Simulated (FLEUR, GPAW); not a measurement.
A FLEUR input for a self-consistent single point of Li2O (P1, 3 atoms in the cell) (DFT, PBE, all-electron FLAPW (FLEUR), scalar-relativistic valence):

Input of the input generator:

```
Li2O
&input film=f /
-0.0000000000 4.3630847142 4.3630847142
4.3630847142 -0.0000000000 4.3630847142
4.3630847142 4.3630847142 -0.0000000000
1.0
1.0 1.0 1.0

3
3 0.2571140000 0.2544680000 0.2524190000
3 0.7582400000 0.7574270000 0.7330000000
8 -0.0153540000 -0.0118950000 0.0145810000

&comp jspins=1 /
&kpt div1=12 div2=12 div3=12 gamma=t /
&end /
```

```xml
<?xml version="1.0" encoding="UTF-8" standalone="no"?>
<fleurInput fleurInputVersion="0.39">
   <comment>
      Li2O                                                                                                
   </comment>
   <calculationSetup>
      <cutoffs Kmax="4.5" Gmax="18.0" GmaxXC="18.0" numbands="0"/>
      <scfLoop itmax="100" minDistance="0.00001" maxIterBroyd="25" imix="Anderson" alpha="0.05" precondParam="0.0" spinf="2.0"/>
      <coreElectrons ctail="T" frcor="F" kcrel="0" coretail_lmax="0"/>
      <xcFunctional name="pbe" relativisticCorrections="F"/>
      <magnetism jspins="1"/>
      <soc l_soc="F" theta="0.0" phi="0.0" spav="F"/>
      <expertModes spex="0" secvar="F"/>
      <geometryOptimization l_f="T" forcealpha="1.0" forcemix="BFGS" epsdisp="0.00001" epsforce="0.00001"/>
      <ldaU l_linMix="F" mixParam="0.05" spinf="1.0"/>
   </calculationSetup>
   <cell>
      <bzIntegration valenceElectrons="8.0" mode="hist" fermiSmearingEnergy="0.00036749">
         <kPointListSelection listName="default-1"/>
         <!-- k-points included here -->
         <xi:include xmlns:xi="http://www.w3.org/2001/XInclude" href="kpts.xml"> </xi:include>
      </bzIntegration>
      <!-- symmetry operations included here -->
      <xi:include xmlns:xi="http://www.w3.org/2001/XInclude" href="sym.xml"> </xi:include>
      <bulkLattice scale="1.0">
         <bravaisMatrix>
            <row-1>    0.0000000000000000     4.3630847142000002     4.3630847142000002</row-1>
            <row-2>    4.3630847142000002     0.0000000000000000     4.3630847142000002</row-2>
            <row-3>    4.3630847142000002     4.3630847142000002     0.0000000000000000</row-3>
         </bravaisMatrix>
      </bulkLattice>
   </cell>
   <atomSpecies>
      <species name="Lithium (Li)" element="Li" atomicNumber="3">
         <mtSphere radius="1.76" gridPoints="609" logIncrement="0.016"/>
         <atomicCutoffs lmax="8" lnonsphr="6"/>
         <electronConfig flipSpins="F">
            <coreConfig>(1s1/2)</coreConfig>
            <valenceConfig>(2s1/2)</valenceConfig>
            <stateOccupation state="(2s1/2)" spinUp="0.5" spinDown="0.5"/>
         </electronConfig>
         <energyParameters s="2" p="2" d="3" f="4"/>
      </species>
      <species name="Oxygen (O)" element="O" atomicNumber="8">
         <mtSphere radius="1.76" gridPoints="609" logIncrement="0.018"/>
         <atomicCutoffs lmax="8" lnonsphr="6"/>
         <electronConfig flipSpins="F">
            <coreConfig>(1s1/2)</coreConfig>
            <valenceConfig>(2s1/2) (2p1/2) (2p3/2)</valenceConfig>
            <stateOccupation state="(2p1/2)" spinUp="0.6666666666667" spinDown="0.6666666666667"/>
            <stateOccupation state="(2p3/2)" spinUp="1.3333333333333" spinDown="1.3333333333333"/>
         </electronConfig>
         <energyParameters s="2" p="2" d="3" f="4"/>
      </species>
   </atomSpecies>
   <atomGroups>
      <atomGroup species="Lithium (Li)">
         <relPos label="                   1">.2571140000 .2544680000 .2524190000</relPos>
         <force calculate="T" relaxXYZ="TTT"/>
      </atomGroup>
      <atomGroup species="Lithium (Li)">
         <relPos label="                   2">-.2417600000 -.2425730000 -.2670000000</relPos>
         <force calculate="T" relaxXYZ="TTT"/>
      </atomGroup>
      <atomGroup species="Oxygen (O)">
         <relPos label="                   3">-.0153540000 -.0118950000 .0145810000</relPos>
         <force calculate="T" relaxXYZ="TTT"/>
      </atomGroup>
   </atomGroups>
   <output dos="F" band="F" slice="F">
      <checks vchk="F" cdinf="F"/>
      <bandDOS minEnergy="-.5*Htr" maxEnergy="0.5*Htr" sigma="0.015" storeEVData="T"/>
      <vacuumDOS vacdos="F" integ="F" star="F" nstars="0" locx1="0.0" locy1="0.0" locx2="0.0" locy2="0.0" nstm="0" tworkf="0.0"/>
      <unfoldingBand unfoldBand="F" supercellX="1" supercellY="1" supercellZ="1"/>
      <plotting iplot="0" polar="F">
         <plot TwoD="T" vec1="  1.0  0.0  0.0" vec2="  0.0  1.0  0.0" vec3="  0.0  0.0  1.0" zero="  0.0  0.0  0.0" file="plot"/>
      </plotting>
      <chargeDensitySlicing numkpt="0" minEigenval="0.0" maxEigenval="0.0" nnne="0" pallst="F"/>
      <specialOutput eonly="F"/>
      <magneticCircularDichroism mcd="F" energyLo="-10.0" energyUp="0.0"/>
   </output>
  <!-- We include the file relax.xml here to enable relaxations (see documentation) -->
  <xi:include xmlns:xi="http://www.w3.org/2001/XInclude" href="relax.xml"> <xi:fallback/> </xi:include>
</fleurInput>
```

Write the same calculation as an input for GPAW.

This is the input that was run; spellings and numerical settings could be chosen otherwise.

```python
from ase import Atoms
from ase.units import GPa
from gpaw import GPAW, PW, FermiDirac

atoms = Atoms(['Li', 'Li', 'O'],
              cell=[[0.000000, 2.308845, 2.308845],
                    [2.308845, 0.000000, 2.308845],
                    [2.308845, 2.308845, 0.000000]],
              scaled_positions=[[0.257114, 0.254468, 0.252419],
                                [0.758240, 0.757427, 0.733000],
                                [-0.015354, -0.011895, 0.014581]],
              pbc=True)

calc = GPAW(mode=PW(950),
            xc='PBE',
            kpts={'size': (12, 12, 12), 'gamma': True},
            occupations=FermiDirac(0.01),
            nbands=-8,
            convergence={'density': 1e-05, 'energy': 1e-05, 'bands': -6},
            symmetry={'symmorphic': False, 'tolerance': 0.0005},
            maxiter=150)

atoms.calc = calc

energy = atoms.get_potential_energy()
print('Energy (eV):', round(energy, 6))
forces = atoms.get_forces()
print('Forces (eV/Ang):')
print(forces.round(5))
stress = atoms.get_stress()
print('Stress (GPa, Voigt):', (stress / GPa).round(4))
```

Basis settings and potentials, where a program has them, do not carry over. This input uses DFT PBE, plane waves, GPAW PAW datasets PBE (gpaw-data 1.0.1).

The starting cell has typed, rounded lattice constants, without a prior relaxation at this level. Its lattice was rescaled by a random factor within 2.5 % of one. For this run, on top of that: atoms moved at random.
